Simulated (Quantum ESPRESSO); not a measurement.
Worked example: self-consistent single point of a (100) slab of GaN (cut from a parent of space group no. 216; 12 atoms in the cell) in Quantum ESPRESSO.

Method of the run: LDA (PZ), GBRV 1.5 ultrasoft (LDA) pseudopotentials (plane waves; Quantum ESPRESSO 7.5).

```xyz
12
Lattice="3.1869 0.0000 0.0000 0.0000 3.1869 0.0000 0.0000 0.0000 26.3942" Properties=species:S:1:pos:R:3 pbc="T T T"
Ga     0.0000     0.0000    10.3802
Ga    -1.5935     1.5935     8.1267
Ga     0.0000     0.0000    14.8872
Ga    -1.5935     1.5935    12.6337
Ga     0.0000     0.0000    19.3942
Ga    -1.5935     1.5935    17.1407
N      0.0000     1.5935     7.0000
N      1.5935     0.0000     9.2535
N      0.0000     1.5935    11.5070
N      1.5935     0.0000    13.7605
N      0.0000     1.5935    16.0140
N      1.5935     0.0000    18.2675
```

Reference input (self-consistent single point, DFT, PBE, plane waves, GBRV 1.5 ultrasoft (PBE) pseudopotentials): ecutwfc = 50 Ry; ecutrho = 250 Ry; occupations = smearing; smearing = fermi-dirac; degauss = 0.0073499 Ry; mixing_mode = local-TF; potentials = {Ga: ga_pbe_v1.4.uspp.F.UPF, N: n_pbe_v1.2.uspp.F.UPF}; K_POINTS = automatic 7 7 1 0 0 0; conv_thr = 1e-10 Ry; mixing_beta = 0.5. This run's input differs from it in these lines:

```diff
@@ -27,4 +27,4 @@
 ATOMIC_SPECIES
-Ga    69.7230  ga_pbe_v1.4.uspp.F.UPF
-N     14.0070  n_pbe_v1.2.uspp.F.UPF
+Ga    69.7230  ga_lda_v1.4.uspp.F.UPF
+N     14.0070  n_lda_v1.2.uspp.F.UPF
 ATOMIC_POSITIONS {angstrom}
```

Output (repeated stretches shortened):

```
     Self-consistent Calculation

     iteration #  1     ecut=    50.00 Ry     beta= 0.50

     negative rho (up, down):  1.324E-01 0.000E+00

     total energy              =   -2586.70939089 Ry
     estimated scf accuracy    <     378.89833487 Ry

     iteration #  2     ecut=    50.00 Ry     beta= 0.50

     negative rho (up, down):  1.030E-01 0.000E+00

     total energy              =   -2611.07724829 Ry
     estimated scf accuracy    <       7.90956954 Ry

     iteration #  3     ecut=    50.00 Ry     beta= 0.50

     negative rho (up, down):  8.219E-02 0.000E+00

     total energy              =   -2610.94542887 Ry
     estimated scf accuracy    <       1.85696678 Ry

   [... 19 blocks of this kind left out ...]

     iteration # 23     ecut=    50.00 Ry     beta= 0.50

     negative rho (up, down):  4.550E-04 0.000E+00

     total energy              =   -2610.84317453 Ry
     estimated scf accuracy    <          3.8E-10 Ry

     iteration # 24     ecut=    50.00 Ry     beta= 0.50

     negative rho (up, down):  4.545E-04 0.000E+00
     End of self-consistent calculation

     the Fermi energy is     2.3742 ev

!    total energy              =   -2610.84317453 Ry
     estimated scf accuracy    <          8.7E-11 Ry
     smearing contrib. (-TS)   =      -0.01168472 Ry
     internal energy E=F+TS    =   -2610.83148982 Ry

     convergence has been achieved in  24 iterations

     negative rho (up, down):  4.545E-04 0.000E+00

     Forces acting on atoms (cartesian axes, Ry/au):

     atom    1 type  1   force =     0.00000000    0.00000000   -0.01482615
     atom    2 type  1   force =     0.00000000    0.00000000   -0.06654057
     atom    3 type  1   force =     0.00000000    0.00000000   -0.00763847
     atom    4 type  1   force =     0.00000000    0.00000000   -0.00869517
     atom    5 type  1   force =     0.00000000    0.00000000    0.01358859
   [... lines left out ...]
     Total force =     0.101878     Total SCF correction =     0.000073
   [... lines left out ...]

     negative rho (up, down):  4.545E-04 0.000E+00
          total   stress  (Ry/bohr**3)                   (kbar)     P=      -33.71
  -0.00021465   0.00000000   0.00000000          -31.58        0.00        0.00
   0.00000000  -0.00027404   0.00000000            0.00      -40.31        0.00
   0.00000000   0.00000000  -0.00019885            0.00        0.00      -29.25

   JOB DONE.
```

The run converged in 24 iterations. Against the reference run the largest force goes from 1.788 to 1.711 eV/Å. The full log also holds: “c_bands:  1 eigenvalues not converged”.

The starting cell comes from a database of computed structures (which also holds hypothetical and non-ambient phases and stackings), without a prior relaxation at this level. The slab is cut from that crystal, and its faces are unrelaxed. Spin polarisation is off, though cut faces can carry moments; the slab shows no gap. The two faces of this cut differ, and no dipole correction was used. Forces in this geometry exceed 1 eV/Å.

Cost on one core of a shared machine: roughly 5 min.
